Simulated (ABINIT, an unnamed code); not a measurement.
# MgTlF3 (Amm2): G0W0 with ABINIT, start to end, part 3 of 3

Aim: the G0W0 gap of MgTlF3 (Amm2) on LDA, step by step.

ABINIT 10.8.3; LDA and many-body steps on it, plane waves. Known limits of the many-body steps: not at the basis limit; exchange with frozen shells missing; no spin-orbit coupling; coarse k mesh.

So far. Step 3 (Bands along the symmetry lines): The gap is 4.044 eV, as in the run before at this level. Step 4 (Empty states on the mesh, 2×2×2 mesh, 59 bands): On this mesh the gap is 4.044 eV.

## 5. Screening, 2×2×2 mesh, 55 bands, screening to 98 eV

The RPA dielectric matrix is built and inverted for each q.

This step: RPA screening on LDA, plane waves, norm-conserving pseudopotentials.

Input file run.abi:

```
acell 3*1.0 Angstrom
rprim 
  4.077044878800 0.000000000000 0.000000000000
  0.000000000000 2.883305162700 2.881543206600
  0.000000000000 -2.883305162700 2.881543206600
ntypat 3
znucl 12 81 9
natom 5
typat 1 2 3 3 3
xred 
  0.000000000000 0.499222060000 0.499222060000
  0.500000000000 0.997749980000 0.997749980000
  0.500000000000 0.497407680000 0.497407680000
  0.000000000000 0.998264970000 0.497364630000
  0.000000000000 0.497364630000 0.998264970000
pp_dirpath "pseudos"
pseudos "Mg.upf, Tl.upf, F.upf"
ecut 38
ngkpt 2 2 2
nshiftk 1
shiftk 0 0 0
kptopt 1
chksymbreak 0
istwfk *1
occopt 1
irdwfk 1
optdriver 3
nband 55
ecuteps 3.6
inclvkb 2
awtr 1
symchi 1
indata_prefix "in"
outdata_prefix "out"
tmpdata_prefix "tmp"
```

Command:

```
> OMP_NUM_THREADS=1 mpirun -n 4 abinit run.abi > log
```

Numbers of over 12 decimals in the logs are rounded to 6 here.

The program printed:

```text
.Version 10.8.3 of ABINIT. v10.8.2 released Aug 2026.

 Symmetries : space group Am m 2 (# 38); Bravais oC (1-face-center ortho.)
[... echo of the input left out ...]
== DATASET  1 ==================================================================
-   mpi_nproc: 4, omp_nthreads: 1 (-1 if OMP is not activated)

--- !DatasetInfo
iteration_state: {dtset: 1, }
dimensions: {natom: 5, nkpt: 6, mband: 55, nsppol: 1, nspinor: 1, nspden: 1, mpw: 5137, }
cutoff_energies: {ecut:  38.0, pawecutdg:  -1.0, }
electrons: {nelect:   4.40000000E+01, charge:   0.00000000E+00, occopt:   1.00000000E+00, tsmear:   1.00000000E-02, }

 SCREENING: Calculation of the susceptibility and dielectric matrices

 Based on a program developped by R.W. Godby, V. Olevano, G. Onida, and L. Reining.
 Incorporated in ABINIT by V. Olevano, G.-M. Rignanese, and M. Torrent.
.Using double precision arithmetic ; gwpc =  8

[... cell and pseudopotentials left out ...]
--------------------------------------------------------------------------------

 ==== K-mesh for the wavefunctions ====
 Number of points in the irreducible wedge :     6
[... list of points left out ...]
 Together with  4 symmetry operations and time-reversal symmetry
 yields     8 points in the full Brillouin Zone.

 ==== Q-mesh for the screening function ====
 Number of points in the irreducible wedge :     6
[... list of points left out ...]
 Together with  4 symmetry operations and time-reversal symmetry
 yields     8 points in the full Brillouin Zone.

 setmesh: FFT mesh size selected  =    27x   27x   27
          total number of points  =        19683

 vcoul_init : cutoff-mode = AUXILIARY_FUNCTION
 q-points for optical limit:   1
     1)      0.000010    0.000020    0.000030

- screening: taking advantage of time-reversal symmetry
- Maximum band index for partially occupied states nbvw = 22
- Remaining bands to be divided among processors   nbcw = 33
- Number of bands treated by each node ~8

 Number of electrons calculated from density =   44.0000; Expected =   44.0000
 average of density, n =  0.096242
 r_s =    1.3537
 omega_plasma =   29.9253 [eV]

 calculating chi0 at frequencies [eV] :
  1    0.000000E+00    0.000000E+00
  2    0.000000E+00    2.992527E+01

--------------------------------------------------------------------------------
  q-point number  1        q = ( 0.000000, 0.000000, 0.000000) [r.l.u.]
--------------------------------------------------------------------------------
[... chi0 elements left out ...]
 For q-point:  0.000010 0.000020 0.000030
  dielectric constant =   3.7246
  dielectric constant without local fields =   4.4084

  Average fulfillment of the sum rule on Im[epsilon] for q-point    1 :     27.61  [%]
[... wings left out ...]
  q-point number  2        q = ( 0.500000, 0.000000, 0.000000) [r.l.u.]
--------------------------------------------------------------------------------
[... chi0 elements left out ...]
  Average fulfillment of the sum rule on Im[epsilon] for q-point    2 :     38.05  [%]

 [... 4 further q-points ...]
```

Numbers from this step:

```yaml
eps_infinity_with_local_fields_on_this_mesh_along_the_program_s_q_direction: 3.725
the_same_without_local_fields: 4.408
plasma_frequency: 29.93 eV
plane_waves_in_the_screening_matrix: 147
```

Local fields lower ε∞ by 16 %. On a Γ-centred mesh this coarse the value itself is usually too large, while a short band sum pulls it down.

## 6. Self-energy, 2×2×2 mesh, 55 bands, screening to 98 eV

The self-energy is evaluated for the states that the input lists, and the levels follow from it, in one-shot runs by the linearised quasiparticle equation.

This step: G0W0 on LDA, plane waves, norm-conserving pseudopotentials.

Changes to run.abi since step 5:

```diff
@@ -26,8 +26,19 @@
 irdwfk 1
-optdriver 3
+optdriver 4
 nband 55
+gwcalctyp 0
+ecutsigx 38
+symsigma 1
+nkptgw 3
+kptgw 
+  0.5000000000 0.5000000000 0.0000000000
+  0.0000000000 0.5000000000 0.0000000000
+  0.0000000000 0.0000000000 0.0000000000
+bdgw 
+  21 24
+  20 25
+  20 26
 ecuteps 3.6
-inclvkb 2
-awtr 1
-symchi 1
+irdscr 1
+ppmodel 1
 indata_prefix "in"
```

The program printed:

```text
.Version 10.8.3 of ABINIT. v10.8.2 released Aug 2026.

 Symmetries : space group Am m 2 (# 38); Bravais oC (1-face-center ortho.)
[... echo of the input left out ...]
== DATASET  1 ==================================================================
-   mpi_nproc: 4, omp_nthreads: 1 (-1 if OMP is not activated)

--- !DatasetInfo
iteration_state: {dtset: 1, }
dimensions: {natom: 5, nkpt: 6, mband: 55, nsppol: 1, nspinor: 1, nspden: 1, mpw: 5137, }
cutoff_energies: {ecut:  38.0, pawecutdg:  -1.0, }
electrons: {nelect:   4.40000000E+01, charge:   0.00000000E+00, occopt:   1.00000000E+00, tsmear:   1.00000000E-02, }

 SIGMA: Calculation of the GW corrections

 Based on a program developped by R.W. Godby, V. Olevano, G. Onida, and L. Reining.
 Incorporated in ABINIT by V. Olevano, G.-M. Rignanese, and M. Torrent.
.Using double precision arithmetic ; gwpc =  8

[... cell and pseudopotentials left out ...]
--------------------------------------------------------------------------------

 ==== K-mesh for the wavefunctions ====
 Number of points in the irreducible wedge :     6
[... list of points left out ...]
 Together with  4 symmetry operations and time-reversal symmetry
 yields     8 points in the full Brillouin Zone.

 ==== Q-mesh for screening function ====
 Number of points in the irreducible wedge :     6
[... list of points left out ...]
 Together with  4 symmetry operations and time-reversal symmetry
 yields     8 points in the full Brillouin Zone.

 vcoul_init : cutoff-mode = AUXILIARY_FUNCTION
 q-points for optical limit:   1
     1)      0.000010    0.000020    0.000030
 setmesh: FFT mesh size selected  =    45x   45x   45
          total number of points  =        91125

 Number of electrons calculated from density =   44.0000; Expected =   44.0000
 average of density, n =  0.096242
 r_s =    1.3537
 omega_plasma =   29.9253 [eV]

 === KS Band Gaps ===
  >>>> For spin  1
   Minimum direct gap =   4.0550 [eV], located at k-point      :   0.0000  0.5000  0.0000
   Fundamental gap    =   4.0438 [eV], Top of valence bands at :   0.5000  0.5000  0.0000
                                       Bottom of conduction at :   0.0000  0.5000  0.0000
 SIGMA fundamental parameters:
 PLASMON POLE MODEL  1
 number of plane-waves for SigmaX                 5137
 number of plane-waves for SigmaC and W            147
 number of plane-waves for wavefunctions          5137
 number of bands                                    55
 number of independent spin polarizations            1
 number of spinorial components                      1
 number of k-points in IBZ                           6
 number of q-points in IBZ                           6
 number of symmetry operations                       4
 number of k-points in BZ                            8
 number of q-points in BZ                            8
 number of frequencies for dSigma/dE                 9
 frequency step for dSigma/dE [eV]                0.25
 number of omega for Sigma on real axis              0
 max omega for Sigma on real axis  [eV]           0.00
 zcut for avoiding poles [eV]                     0.10

 EPSILON^-1 parameters (SCR file):
 dimension of the eps^-1 matrix on file            147
 dimension of the eps^-1 matrix used               147
 number of plane-waves for wavefunctions          5137
 number of bands                                    55
 number of q-points in IBZ                           6
 number of frequencies                               2
 number of real frequencies                          1
 number of imag frequencies                          1

 matrix elements of self-energy operator (all in [eV])

 Perturbative Calculation

--- !SelfEnergy_ee
iteration_state: {dtset: 1, }
kpoint     : [   0.500,    0.500,    0.000, ]
spin       : 1
KS_gap     :    5.536
QP_gap     :    8.065
Delta_QP_KS:    2.530
data: !SigmaeeData |
     Band     E0 <VxcDFT>   SigX SigC(E0)      Z dSigC/dE  Sig(E)    E-E0       E
       21   0.134 -22.580 -30.066   5.990   0.782  -0.278 -23.751  -1.171  -1.037
       22   1.937 -17.516 -21.254   2.596   0.823  -0.215 -18.456  -0.940   0.997
       23   7.473 -13.081  -9.211  -1.993   0.847  -0.181 -11.491   1.589   9.062
       24   7.474 -13.081  -9.211  -1.993   0.847  -0.181 -11.491   1.589   9.063

--- !SelfEnergy_ee
iteration_state: {dtset: 1, }
kpoint     : [   0.000,    0.500,    0.000, ]
spin       : 1
KS_gap     :    4.055
QP_gap     :    6.439
Delta_QP_KS:    2.384
data: !SigmaeeData |
     Band     E0 <VxcDFT>   SigX SigC(E0)      Z dSigC/dE  Sig(E)    E-E0       E
       20  -0.275 -22.176 -29.566   5.888   0.783  -0.276 -23.353  -1.177  -1.452
       21  -0.275 -22.176 -29.566   5.888   0.783  -0.276 -23.353  -1.177  -1.452
       22   1.926 -18.762 -23.020   3.130   0.817  -0.225 -19.683  -0.921   1.004
       23   5.981 -11.363  -7.379  -2.275   0.855  -0.169  -9.901   1.462   7.443
       24  10.000 -11.979  -7.610  -2.282   0.849  -0.178 -10.207   1.772  11.773
       25  10.002 -11.979  -7.609  -2.283   0.850  -0.177 -10.205   1.774  11.776

--- !SelfEnergy_ee
iteration_state: {dtset: 1, }
kpoint     : [   0.000,    0.000,    0.000, ]
spin       : 1
KS_gap     :   10.537
QP_gap     :   14.083
Delta_QP_KS:    3.546
data: !SigmaeeData |
     Band     E0 <VxcDFT>   SigX SigC(E0)      Z dSigC/dE  Sig(E)    E-E0       E
       20  -0.394 -22.060 -29.473   5.830   0.785  -0.275 -23.302  -1.242  -1.636
       21  -0.393 -22.062 -29.475   5.845   0.784  -0.275 -23.292  -1.230  -1.623
       22  -0.393 -22.063 -29.475   5.845   0.784  -0.275 -23.292  -1.229  -1.622
       23  10.144 -12.940  -6.829  -3.419   0.861  -0.162 -10.623   2.317  12.461
       24  10.602 -13.470  -8.988  -2.233   0.842  -0.188 -11.576   1.893  12.495
       25  10.604 -13.465  -8.983  -2.235   0.841  -0.189 -11.575   1.890  12.494
       26  10.605 -13.473  -8.990  -2.230   0.842  -0.188 -11.576   1.897  12.501

== END DATASET(S) ==============================================================
================================================================================

 -outvars: echo values of variables after computation  --------
           etotal      0.0000000000E+00
            nband          55
             nkpt           6
          spgroup          38
 [... the other variables as echoed above ...]

 Calculation completed.
```

Numbers from this step:

```yaml
g0w0_gap_on_the_points_computed: 6.439 eV
starting_gap_on_the_mesh: 4.044 eV
k_of_the_valence_top: 0, 0.5, 0
k_of_the_conduction_bottom: 0, 0.5, 0
z_at_the_valence_top: 0.817
z_at_the_conduction_bottom: 0.855
least_direct_g0w0_gap_on_the_computed_points: 6.439 eV
```

The gap on the mesh goes from 4.04 eV to 6.44 eV, a correction of +2.40 eV.

Limits: finite bands, cutoff and mesh; exchange with frozen shells missing; no spin-orbit coupling; coarse k mesh. v1 is the top filled band, c1 the lowest empty one. The levels before and after the correction (eV, zero at the valence-band top of each column):

```
           conduction bottom  valence top
Kohn-Sham               4.04         0.00
     G0W0               6.44         0.00
```

```csv
,level,energy (eV)
Kohn-Sham,(0 0.5 0) v3-v2,-2.212
Kohn-Sham,(0 0.5 0) v1,-0.011
Kohn-Sham,(0 0.5 0) c1,4.044
Kohn-Sham,(0 0.5 0) c2-c3,8.064
G0W0,(0 0.5 0) v3-v2,-2.456
G0W0,(0 0.5 0) v1,0.000
G0W0,(0 0.5 0) c1,6.439
G0W0,(0 0.5 0) c2-c3,10.769
```

## 8. Outcome

| Property | Result |
| --- | --- |
| LDA gap | 4.04 eV, indirect (only 11 meV under the direct gap) |
| G0W0 gap on the mesh | 6.44 eV |
| GW settings | 2×2×2 mesh, 55 bands, screening to 98 eV, Godby-Needs plasmon pole |
| known limits | not at the basis limit; exchange with frozen shells missing; no spin-orbit coupling; coarse k mesh |

G0W0 moves the gap on the mesh from 4.04 eV to 6.44 eV (+2.40 eV), with Z of 0.82 and 0.85 at the edges. Local fields lower the RPA ε∞ on this mesh from 4.41 to 3.72; a Γ-centred mesh this coarse tends to raise both, most where the direct gap is narrow, while a short band sum lowers them. Only 3 of the mesh's irreducible points were corrected, so a valley elsewhere could overtake. Bands and cutoff are finite, so the gap is not at the basis limit. The miss can reach some tenths of an eV and take either sign; the mesh is an error of its own. In the G0W0 run levels were corrected at 3 k points alone, so a gap called «on the mesh» is the least over those, and an edge elsewhere would be missed. The 2×2×2 mesh is coarse for this cell, which bears on the long-range parts of exchange and screening. Where an edge is built on 6p states of lead, bismuth or thallium, scalar-relativistic gaps usually stand too wide, by a few tenths to over one eV. The norm-conserving file of at least one element keeps a d shell over frozen s and p shells of the same row. Exchange with those shells is missing from the self-energy, an error of 0.3 to 0.9 eV in cases checked, whose sign depends on which edge lies on those atoms. The many-body steps are scalar-relativistic: spin-orbit coupling is not in them.

[Paths, hosts, dates, memory and timing lines, banners, echoed tables and standing remarks are left out of the program output.]

[Logs are printed without paths, hosts, clocks, repeated set-up lines and the standing remarks that a program may print on its own settings, such as how far it seeks lower states.]

[Runs of the session that timed out or met a known fault of the program may be left out.]

[Hosts, paths, dates, database ids (printed as entryN), source tags and the programs' standing remarks are cut or masked in the printed files.]

[G0W0 gaps are taken among the corrected bands and points alone; a level outside them can change the order at an edge.]

[Where the unnamed code stands beside ABINIT at settings called matched, ABINIT's density can come from a denser mesh and the files from another edition; pairs whose starting gaps differed by over 0.03 eV were left out, so agreement reads better than it is.]
